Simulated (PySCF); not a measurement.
Mo(NH)(F)2(Cl)2 (Cl₂F₂HMoN), SMILES [NH]=[Mo]([Cl])([F])([Cl])[F], multiplicity 1. Coordinates come from a PBE-D3(BJ)/def2-SVP optimisation. The multiplicity is an assumed one; other spin states were not compared. The def2 effective core potentials stand for the cores of Mo; spin–orbit coupling is left out.

Computed equilibrium geometry at PBE-D3(BJ)/def2-SVP (PySCF confirms it by a frequency run) as bond lengths and angles, and its point group:
point group C2v.
Atoms: Mo1 N2 H3 F4 F5 Cl6 Cl7. Bonds (Å): Mo1–N2 1.696, Mo1–F4 1.868, Mo1–F5 1.868, Mo1–Cl6 2.315, Mo1–Cl7 2.315, N2–H3 1.026. Angles (°): N2–Mo1–F4 103.1, N2–Mo1–F5 103.1, N2–Mo1–Cl6 104.6, N2–Mo1–Cl7 104.6, F4–Mo1–F5 153.7, F4–Mo1–Cl6 86.7, F4–Mo1–Cl7 86.7, F5–Mo1–Cl6 86.7, F5–Mo1–Cl7 86.7, Cl6–Mo1–Cl7 150.9, Mo1–N2–H3 180.0.
